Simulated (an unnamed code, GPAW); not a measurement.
**Cutoff, mesh and smearing for V2NCl2 MXene monolayer**

Aim: the settings at which the work function of V2NCl2 MXene monolayer stops moving.

Main program and level: GPAW 26.7.0 and the unnamed code; unnamed-code plane waves; layer without images along its normal, relaxation of atoms and in-plane cell, in the first sound run; inputs show where later runs differ.

## 1. Set-up

The cell holds 5 atoms: 2 Cl, 2 V and 1 N. Cell: a = 2.941 Å, b = 2.941 Å, c = 23.705 Å, α = 90.0°, β = 90.0°, γ = 120.0°. Vacuum lies along c.

## 2. Relaxation

Forces are removed first; all later runs use this geometry.

Contents of input.yaml:

```yaml
crystal:
  lattice:
    - [2.940652, 0.0, 0.0]
    - [-1.470326, 2.5466793357, 0.0]
    - [0.0, 0.0, 23.7047636292]
  atoms:
    - { symbol: Cl, position: [0.3333333333, 0.6666666667, 0.3796705228] }
    - { symbol: V, position: [0.6666666667, 0.3333333333, 0.4510519087], spin: 2.0 }
    - { symbol: "N", position: [0.0, 0.0, 0.5] }
    - { symbol: V, position: [0.3333333333, 0.6666666667, 0.5489480913], spin: 2.0 }
    - { symbol: Cl, position: [0.6666666667, 0.3333333333, 0.6203294772] }
  periodic: [true, true, false]
magnetization:
  spin_polarized: true
kpoints:
  mp_grid: { grid: [12, 12, 1] }
hamiltonian:
  xc: pbe
scf:
  occupations: { method: fermi_dirac, width: 0.05 }
relax:
  f_tol: 0.01
  max_steps: 90
  cell: {}
```

The run is started by

```bash
$ dft run input.yaml --threads 4 --pin off --max-ram 8192MiB --backend cpu --events-out ev --progress --plain --runs-dir out
```

Numbers of over 12 decimals in the logs are rounded to 6 here.

The program printed:

```text
Warning: crystal.periodic: the lattice vector that does not repeat stood 0.000° off the slab's normal, 23.705 Å along it as the deck builds it. The run solves the slab on a vector along the normal, 35.210 Å long, with every atom where it was (on the deck's vector they left 18.00 Å outside them, and the widest stretch free of ions among them is 1.69 Å). A fractional position that the run reports is one of the run's ce [...]
crystal.periodic: the lattice vector that does not repeat stood 0.000° off the slab's normal, 23.705 Å along it as the deck builds it. The run solves the slab on a vector along the normal, 35.210 Å long, with every atom where it was (on the deck's vector they left 18.00 Å outside them, and the widest stretch free of ions among them is 1.69 Å). A fractional position that the run reports is one of the run's cell, which [...]
Engine: dft, aarch64-unknown-linux-gnu
Pseudopotentials: kind: paw
Pseudopotential: Cl, paw, valence charge 7, recommended cutoff 420 eV (normal), Cl.paw
Pseudopotential: V, paw, valence charge 13, recommended cutoff 420 eV (normal), V.paw
Pseudopotential: N, paw, valence charge 5, recommended cutoff 420 eV (normal), N.paw
Functional definition: PBE
  parameter kappa = 0.804
  parameter beta = 0.066725
  exchange = pbe_x(kappa = kappa, mu = beta*pi^2/3)
  correlation = pbe_c(beta = beta)
Crystal: 5 atoms, lattice volume = 263.681 Å³
Basis set: ecut = 420 eV, 5097 PW (Γ), exchange–correlation on 40×40×480 points (8 copies of the dense FFT grid, shifted against one another)
Bands: 30, of which v1, the nominal top of the filled ones, is band 23 counted from 1 (22 counted from 0)
Symmetry: 12 space group operations
Space group: P-3m1 (ITA 164), of the structure as read, at distance tolerance 6.4e-5 Å
Magnetic group: BNS 164.85 (UNI 1315), of the structure as read, at distance tolerance 6.4e-5 Å
k-points: 19 of 144
Non-local potential: Cl, projectors of the file, l = 0: 2, l = 1: 2, l = 2: 2
Non-local potential: V, projectors of the file, l = 0: 3, l = 1: 2, l = 2: 3, l = 3: 1
Non-local potential: N, projectors of the file, l = 0: 2, l = 1: 2, l = 2: 1
PAW form: soft (Blöchl's): semilocal exchange-correlation on the pseudo side does not see the compensation charge
PAW one-centre angular grid: Cl, 110 points (default); XC on 64 Gauss nodes
PAW one-centre angular grid: V, 590 points (default); XC on 64 Gauss nodes
PAW one-centre angular grid: N, 110 points (default); XC on 64 Gauss nodes
Initial density: superposition of atomic densities (neutral atoms: chi_scale 0, normalization atom)
Starting moments: Σ|m| = 4 μB on 2 of 5 sites
Initial wavefunctions: pseudopotential atomic-orbital guess
Functional: x = pbe(κ = 0.804, μ = 0.219515), c = pbe(β = 0.066725)
SCF iter   1: F=—  HF=-8374.687330 eV  |F-HF|=—  |Δ(HF+E_count)|=         —  Δρ=3.69e-2 (↑3.69e-2 ↓2.70e-2)  dr2=1.68e1  dr2_m=4.89e-1  M=2.803 μB ∫|m|=2.944 μB  β_m=0.30  ethr=3.10e-3  ⟨swp⟩=16.0  Hψ=9431  notcnv=0
Mixer restart at iter 1: flushing history
preconditioner: auto → LDOS  [metal: Δε(μ)=0.008 eV  Ē_g=9.989 eV  σ=0.050 eV  W_gap=0.04  n_scr=22 (ndim 8)  ℏωp=12.3 eV  f_vac=0.736  D(μ)=3.97/eV (n_scr^D=18)]
spin=Collinear: LDOS preconditioning applied to the charge; magnetization (m = ρ↑ − ρ↓) channel mixes plain (no charge-response kernel on spin).
SCF iter   2: F=—  HF=-8372.878340 eV  |F-HF|=—  |Δ(HF+E_count)|=    1.81e0  Δρ=2.50e-2 (↑2.50e-2 ↓1.78e-2)  dr2=6.93e0  dr2_m=2.75e-1  M=2.721 μB ∫|m|=2.808 μB  β_m=0.55  ethr=3.10e-3  ⟨swp⟩=2.8  Hψ=2245  notcnv=0  defer=50
SCF iter   3: F=—  HF=-8371.865060 eV  |F-HF|=—  |Δ(HF+E_count)|=    1.01e0  Δρ=6.17e-3 (↑6.17e-3 ↓5.75e-3)  dr2=8.61e-2  dr2_m=5.81e-2  M=2.361 μB ∫|m|=2.452 μB  β_m=0.60  ethr=3.10e-3  ⟨swp⟩=3.4  Hψ=2558  notcnv=0  defer=45
SCF iter   4: F=—  HF=-8372.062795 eV  |F-HF|=—  |Δ(HF+E_count)|=         —  Δρ=1.10e-2 (↑1.10e-2 ↓9.51e-3)  dr2=2.12e-2  dr2_m=2.52e-1  M=1.717 μB ∫|m|=1.753 μB  β_m=0.60  ethr=1.91e-4  ⟨swp⟩=3.9  Hψ=3039  notcnv=0  defer=23
SCF iter   5: F=—  HF=-8372.030399 eV  |F-HF|=—  |Δ(HF+E_count)|=   3.24e-2  Δρ=5.30e-3 (↑5.30e-3 ↓4.71e-3)  dr2=3.97e-3  dr2_m=6.01e-2  M=1.641 μB ∫|m|=1.660 μB  β_m=0.80  ethr=4.71e-5  ⟨swp⟩=3.4  Hψ=2432  notcnv=0  defer=23
SCF iter   6: F=—  HF=-8372.024222 eV  |F-HF|=—  |Δ(HF+E_count)|=   6.18e-3  Δρ=8.24e-4 (↑7.45e-4 ↓8.24e-4)  dr2=6.07e-4  dr2_m=1.35e-3  M=1.529 μB ∫|m|=1.539 μB  β_m=0.76  ethr=8.82e-6  ⟨swp⟩=3.3  Hψ=2743  notcnv=0  defer=23
SCF iter   7: F=—  HF=-8372.024190 eV  |F-HF|=—  |Δ(HF+E_count)|=   3.22e-5  Δρ=3.43e-4 (↑2.45e-4 ↓3.43e-4)  dr2=1.08e-4  dr2_m=1.95e-4  M=1.508 μB ∫|m|=1.517 μB  β_m=0.85  ethr=1.35e-6  ⟨swp⟩=4.0  Hψ=2910  notcnv=0  defer=7
SCF iter   8: F=—  HF=-8372.024231 eV  |F-HF|=—  |Δ(HF+E_count)|=   4.18e-5  Δρ=1.35e-4 (↑1.35e-4 ↓9.64e-5)  dr2=1.47e-5  dr2_m=2.89e-5  M=1.491 μB ∫|m|=1.499 μB  β_m=0.83  ethr=2.40e-7  ⟨swp⟩=2.9  Hψ=2296  notcnv=0  defer=7
SCF iter   9: F=—  HF=-8372.024228 eV  |F-HF|=—  |Δ(HF+E_count)|=   3.31e-6  Δρ=2.23e-5 (↑2.23e-5 ↓1.41e-5)  dr2=1.18e-6  dr2_m=7.52e-7  M=1.485 μB ∫|m|=1.493 μB  β_m=0.92  ethr=3.27e-8  ⟨swp⟩=3.3  Hψ=2615  notcnv=0  defer=7
SCF iter  10: F=—  HF=-8372.024229 eV  |F-HF|=—  |Δ(HF+E_count)|=   1.23e-6  Δρ=1.13e-5 (↑6.72e-6 ↓1.13e-5)  dr2=7.93e-7  dr2_m=3.19e-8  M=1.484 μB ∫|m|=1.492 μB  β_m=0.83  ethr=2.61e-9  ⟨swp⟩=3.3  Hψ=2655  notcnv=0  defer=7
SCF iter  11: F=—  HF=-8372.024229 eV  |F-HF|=—  |Δ(HF+E_count)|=   6.53e-8  Δρ=2.27e-6 (↑2.27e-6 ↓2.19e-6)  dr2=3.48e-8  dr2_m=3.68e-9  M=1.485 μB ∫|m|=1.493 μB  β_m=0.77  ethr=1.76e-9  ⟨swp⟩=3.7  Hψ=2586  notcnv=0  defer=7
SCF iter  12: F=-8372.024229 eV  HF=-8372.024229 eV  |F-HF|=8.07e-9  |Δ(HF+E_count)|=   1.47e-8  Δρ=6.14e-7 (↑6.14e-7 ↓5.50e-7)  dr2=3.68e-9  dr2_m=4.74e-10  M=1.485 μB ∫|m|=1.493 μB  ethr=7.73e-11  ⟨swp⟩=2.8  Hψ=4855  notcnv=0
SCF 1 converged in 12 iterations: F = -8372.024229 eV  dr2 = 3.68e-9
  greatest PAW one-centre occupation: 1.000 electrons in one spin orbital (limit 2), on the V atom at site 3 (counted from 0), in its partial waves of l = 0
relax step   1: F+E_penalty+E_count = -8372.02422928 eV  Δ(F+E_penalty+E_count) = +0.000e0 eV  max|allowed force component| = 1.115e0 eV/Å  Δτ_max = 0.0000 Å  P = +12.869 N/m  Ω = 263.681 Å³  fix = [c, alpha, beta]  reactions: c +0.000 N/m  (12 SCF iters, dr2 threshold 1.00e-7 eV, accepted)
Crystal: 5 atoms, lattice volume = 290.008 Å³
Basis set: ecut = 420 eV, 5649 PW (Γ), exchange–correlation on 40×40×480 points (8 copies of the dense FFT grid, shifted against one another)
[...]
relax step   5: F+E_penalty+E_count = -8373.05309425 eV  Δ(F+E_penalty+E_count) = +5.042e-2 eV  max|allowed force component| = 1.348e0 eV/Å  Δτ_max = 0.1351 Å  P = +4.391 N/m  Ω = 297.735 Å³  energy of the carried Pulay correction = -9.252e-3 eV  fix = [c, alpha, beta]  (11 SCF iters, dr2 threshold 5.00e-7 eV, rejected (line search))
relax step   6: F+E_penalty+E_count = -8373.20748224 eV  Δ(F+E_penalty+E_count) = -1.040e-1 eV  max|allowed force component| = 7.601e-2 eV/Å  Δτ_max = 0.0971 Å  P = +0.260 N/m  Ω = 311.563 Å³  energy of the carried Pulay correction = -1.270e-2 eV  fix = [c, alpha, beta]  reactions: c +0.000 N/m  (12 SCF iters, accepted)
relax step   7: F+E_penalty+E_count = -8373.20816159 eV  Δ(F+E_penalty+E_count) = -6.794e-4 eV  max|allowed force component| = 1.249e-2 eV/Å  Δτ_max = 0.0068 Å  P = +0.013 N/m  Ω = 311.870 Å³  energy of the carried Pulay correction = -1.277e-2 eV  fix = [c, alpha, beta]  reactions: c +0.000 N/m  (7 SCF iters, dr2 threshold 3.61e-7 eV, accepted)
relax step   8: F+E_penalty+E_count = -8373.20816459 eV  Δ(F+E_penalty+E_count) = -2.996e-6 eV  max|allowed force component| = 3.252e-3 eV/Å  Δτ_max = 0.0007 Å  P = +0.012 N/m  Ω = 311.891 Å³  energy of the carried Pulay correction = -1.278e-2 eV  fix = [c, alpha, beta]  reactions: c +0.000 N/m  (6 SCF iters, dr2 threshold 9.75e-9 eV, accepted)
relax step   9: F+E_penalty+E_count = -8373.24746913 eV  Δ(F+E_penalty+E_count) = -3.930e-2 eV  max|allowed force component| = 9.455e-4 eV/Å  Δτ_max = 0.0000 Å  P = +0.834 N/m  Ω = 311.891 Å³  fix = [c, alpha, beta]  reactions: c +0.000 N/m  stress off target by 8.34e-1 N/m on what of the cell is left free  SCF on the basis re-selected at this cell (its energy is not comparable with the rows above)  (10 SCF iters)
relax step  10: F+E_penalty+E_count = -8373.24852875 eV  Δ(F+E_penalty+E_count) = -1.060e-3 eV  max|allowed force component| = 7.764e-3 eV/Å  Δτ_max = 0.0049 Å  P = -0.012 N/m  Ω = 313.999 Å³  energy of the carried Pulay correction = -5.280e-4 eV  fix = [c, alpha, beta]  reactions: c -0.000 N/m  (7 SCF iters, dr2 threshold 5.00e-7 eV, accepted)
iter 1 solved again at ethr=1.36e-7 eV; its pass at ethr=3.10e-3 eV (dr2=6.12e-5 eV) is discarded
SCF iter   1: F=—  HF=-8373.248735 eV  |F-HF|=—  |Δ(HF+E_count)|=         —  Δρ=1.44e-5 (↑1.34e-5 ↓1.44e-5)  dr2=1.56e-7  dr2_m=4.91e-9  M=-0.757 μB ∫|m|=0.779 μB  β_m=0.65  ethr=1.36e-7  ⟨swp⟩=6.2  Hψ=13823  notcnv=0
preconditioner: auto → LDOS  [metal: Δε(μ)=0.013 eV  Ē_g=8.556 eV  σ=0.050 eV  W_gap=0.06  n_scr=18 (ndim 8)  ℏωp=11.3 eV  f_vac=0.758  D(μ)=2.11/eV (n_scr^D=12)]
spin=Collinear: LDOS preconditioning applied to the charge; magnetization (m = ρ↑ − ρ↓) channel mixes plain (no charge-response kernel on spin).
SCF iter   2: F=—  HF=-8373.248962 eV  |F-HF|=—  |Δ(HF+E_count)|=   2.26e-4  Δρ=5.00e-6 (↑4.87e-6 ↓5.00e-6)  dr2=2.86e-8  dr2_m=2.07e-9  M=-0.757 μB ∫|m|=0.779 μB  β_m=0.60  ethr=3.46e-10  ⟨swp⟩=4.5  Hψ=3510  notcnv=0
SCF iter   3: F=—  HF=-8373.249042 eV  |F-HF|=—  |Δ(HF+E_count)|=   8.00e-5  Δρ=1.08e-6 (↑1.08e-6 ↓1.01e-6)  dr2=2.14e-9  dr2_m=6.87e-10  M=-0.757 μB ∫|m|=0.779 μB  β_m=0.60  ethr=6.36e-11  ⟨swp⟩=3.9  Hψ=2693  notcnv=0
SCF iter   4: F=—  HF=-8373.249049 eV  |F-HF|=—  |Δ(HF+E_count)|=   7.64e-6  Δρ=4.02e-7 (↑4.02e-7 ↓2.70e-7)  dr2=1.23e-10  dr2_m=2.68e-10  M=-0.757 μB ∫|m|=0.779 μB  β_m=0.80  ethr=4.74e-12  ⟨swp⟩=3.7  Hψ=2394  notcnv=0
SCF iter   5: F=—  HF=-8373.249052 eV  |F-HF|=—  |Δ(HF+E_count)|=   3.08e-6  Δρ=1.56e-7 (↑9.47e-8 ↓1.56e-7)  dr2=8.54e-11  dr2_m=2.47e-11  M=-0.757 μB ∫|m|=0.779 μB  β_m=0.75  ethr=1.00e-12  ⟨swp⟩=4.1  Hψ=2820  notcnv=0
SCF iter   6: F=-8373.249052 eV  HF=-8373.249052 eV  |F-HF|=1.66e-8  |Δ(HF+E_count)|=   2.81e-9  Δρ=5.77e-8 (↑4.27e-8 ↓5.77e-8)  dr2=1.67e-11  dr2_m=3.18e-12  M=-0.757 μB ∫|m|=0.779 μB  ethr=1.00e-12  ⟨swp⟩=7.6  Hψ=7280  notcnv=0
SCF 11 converged in 6 iterations: F = -8373.249052 eV  dr2 = 1.67e-11
relax step  11: F+E_penalty+E_count = -8373.24905239 eV  Δ(F+E_penalty+E_count) = -5.236e-4 eV  max|allowed force component| = 7.778e-3 eV/Å  Δτ_max = 0.0000 Å  P = -0.013 N/m  Ω = 313.999 Å³  fix = [c, alpha, beta]  reactions: c -0.000 N/m  stress off target by 1.29e-2 N/m on what of the cell is left free  SCF on the basis re-selected at this cell (its energy is not comparable with the rows above)  (6 SCF iters)
basis re-selected at this cell: Δ(F+E_penalty+E_count) = -5.236e-4 eV, ΔP = -0.001 N/m vs the last step (what re-selecting the basis moved, of the pressure what is left beyond the Pulay correction that the steps carried, after the strain that the cell walked since its last selection, with what the two solves' SCF thresholds leave and, on support functions, any second-order correction that the steps lacked; it is no m [...]
an SCF from antiferromagnetic starting moments (0.00, 2.00, 0.00, -2.00, 0.00 Bohr magnetons, atom by atom) was not made, so that it is not known whether that order lies lower: the deck asks for what bars it, or types moments that do (magnetization.spin_polarized, in the input reference, names some of the keys), or the run goes by scf.lower_state_search: light, the default, which as a rule tries one only behind a clo [...]
SCF converged after 6 iterations
Magnetization: -0.7571 μB (22.1214 up, 22.8786 down)
Absolute magnetization: 0.7791 μB (∫|ρ↑−ρ↓|, with the PAW one-centre terms)
Spin contamination: 0.0081 ħ² per cell (⟨S²⟩ above its minimum at these occupations)
Per-site moments (μB) at R_I (Å): [(-0.00441027, 1.030927), (-0.293182, 0.846086), (0.0056007, 0.846086), (-0.293182, 0.846086), (-0.00441027, 1.030927)]
Free energy (F): -8373.249052 eV
Harris-Foulkes:  -8373.249052 eV  (|F-HF|=1.66e-8)
Internal energy: -8373.231070 eV  (E = F + TS)
E sigma→0 (E₀):  -8373.240061 eV
Entropy (-TS):   -0.017982 eV (-3.596 meV/atom)
Fermi energy:    -4.554686 eV
--- Per-component energies (eV) ---
  E_band       = -1132.241808
  E_kinetic    = 1129.128854
  E_local      = -144983.127367  (includes V_loc(G=0)·N_el)
  E_nonlocal   = 12.349579
  E_hartree    = 71885.841541
  E_xc         = -536.138073
  E_vxc        = -652.588068  (∫ρ·V_xc dr)
  E_paw        = -3672.215874  (= ΣΔE_a)
  E_vpaw       = -409.688057  (= ΣTr[D̂ρ^β])
  E_aug_tail   = 0.000784  (compensation charges beyond the density's cutoff)
  E_ewald      = 67790.929485
  E_smearing   = -0.017982  (= −TS)
  E_closure    = 0.000000  (closes the sum)
  Σ components = -8373.249052   (vs F -8373.249052, Δ=0.00e0)
--- Forces (eV/Å), atoms counted from 1 ---
  atom   1  Cl     0.00000000    -0.00000000     0.00777814
  atom   2  V      0.00000000    -0.00000000     0.00505235
  atom   3  N      0.00000000     0.00000000     0.00000000
  atom   4  V      0.00000000     0.00000000    -0.00505235
  atom   5  Cl     0.00000000     0.00000000    -0.00777814
  max |Σ_I F_I| component: 2.01e-30 eV/Å
--- 2D stress c σ (N/m, compression-positive) ---
       -0.012879       0.000000       0.000000
        0.000000      -0.012879       0.000000
        0.000000       0.000000      -0.000000
  P = ½ c Tr σ = -0.0129 N/m
--- Relaxed structure (9 steps of the walk, 8 accepted, 2 SCFs on fresh bases) ---
  F+E_penalty+E_count = -8373.24905239 eV   max|allowed force component| = 7.778e-3 eV/Å   (the final SCF, on the basis selected at the relaxed cell)
  cell:  # Å, volume = 313.9991 Å³
    - [3.208993, 0, 0]
    - [-1.604497, 2.779070, 0]
    - [0, 0, 35.209527]
  atoms:
    - { symbol: Cl, position: [0.333333, 0.666667, 0.263989] }
    - { symbol: V, position: [0.666667, 0.333333, 0.311629] }
    - { symbol: N, position: [0, 0, 0.336624] }
    - { symbol: V, position: [0.333333, 0.666667, 0.361620] }
    - { symbol: Cl, position: [0.666667, 0.333333, 0.409259] }
```

Run time: 76 s. Hardware: 4 threads of Arm Neoverse V1, shared host; peak memory 0.84 GiB; 4.9 min of CPU time.

The steps of the relaxation:

```
step  energy less that of the first step (eV)  largest force component (eV/Å)  volume (Å³)
   1                                   0.0000                          1.1153       263.68
   2                                  -0.6774                          2.7008       290.01
   3                                  -1.0796                          0.9369       313.05
   4                                  -1.0793                          0.5119       325.56
   5                                  -1.0289                          1.3478       297.73
   6                                  -1.1833                          0.0760       311.56
   7                                  -1.1839                          0.0125       311.87
   8                                  -1.1839                          0.0033       311.89
  9*                                  -1.2232                          0.0009       311.89
  10                                  -1.2243                          0.0078       314.00
 11*                                  -1.2248                          0.0078       314.00
```

Relaxation steps marked * repeat the geometry before them on a plane-wave basis chosen anew for their cell, so energy and pressure can jump there. Relaxation step 5 was tried and not accepted.

Forces are held to the 12 operations that the run works with; a distortion that breaks them can't arise in this run.

```
cell as run  before  after  change
      a (Å)   2.941  3.209  +9.1 %
      b (Å)   2.941  3.209  +9.1 %
```

The atoms that moved most (Å, along periodic axes as changes of fractional coordinates times the final cell, across vacuum about the mean position):

```
atom     dx     dy      dz  length
 Cl1  0.000  0.000   0.295   0.295
 Cl5  0.000  0.000  -0.295   0.295
  V4  0.000  0.000  -0.280   0.280
  V2  0.000  0.000   0.280   0.280
```

The relaxed structure:

```cif
data_structure
_symmetry_space_group_name_H-M 'P 1'
_symmetry_Int_Tables_number 1
_cell_length_a 3.2090
_cell_length_b 3.2090
_cell_length_c 35.2095
_cell_angle_alpha 90.000
_cell_angle_beta 90.000
_cell_angle_gamma 120.000
_cell_volume 314.00
loop_
_atom_site_label
_atom_site_type_symbol
_atom_site_fract_x
_atom_site_fract_y
_atom_site_fract_z
_atom_site_occupancy
Cl1 Cl 0.33333 0.66667 0.26399 1
V2 V 0.66667 0.33333 0.31163 1
N3 N 0.00000 0.00000 0.33662 1
V4 V 0.33333 0.66667 0.36162 1
Cl5 Cl 0.66667 0.33333 0.40926 1
```

Numbers from this step:

| Item | Value |
| --- | --- |
| free energy | -8373.2491 eV |
| smearing term TS | 0.01798 eV |
| magnetization | -0.7571 μB |
| absolute magnetization | 0.7791 μB |
| site moments | -0.004410, -0.2932, 0.005601, -0.2932, -0.004410 μB |
| symmetry operations | 12 |

Site moment by atom:

```
atom  site moment (μB)
 Cl1            -0.004
  V2            -0.293
  N3             0.006
  V4            -0.293
 Cl5            -0.004
```

The relaxation lowered the energy of the cell by 1.22 eV.

(Part 1 of 3 ends here.)

[Logs are printed without paths, hosts, clocks, repeated set-up lines and the standing remarks that a program may print on its own settings, such as how far it seeks lower states.]

[Hosts, paths, dates, database ids (printed as entryN), source tags and the programs' standing remarks are cut or masked in the printed files.]
